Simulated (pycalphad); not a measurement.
Effect of Zn content in Sn-Zn

Computed with pycalphad from the COST 507 light-alloy database (1999), at 1 atm. These are 1990s assessments: newer ones move some temperatures and phases. Phase fractions are per mole of atoms.

| alloy | liquidus (K) | first solid | solidus (K) | phases at 460 K |
|---|---|---|---|---|
| Sn-10.95Zn (at.%) | 477 | BCT_A5 | 472 | BCT_A5 0.90, HCP_ZN 0.10 |
| Sn-43.8Zn (at.%) | 593 | HCP_ZN | 472 | BCT_A5 0.56, HCP_ZN 0.44 |
| Sn-65.7Zn (at.%) | 634 | HCP_ZN | 472 | HCP_ZN 0.66, BCT_A5 0.34 |
| Sn-87.6Zn (at.%) | 654 | HCP_ZN | 472 | HCP_ZN 0.88, BCT_A5 0.12 |

HCP_ZN is hcp (Zn); BCT_A5 is bct (Sn).
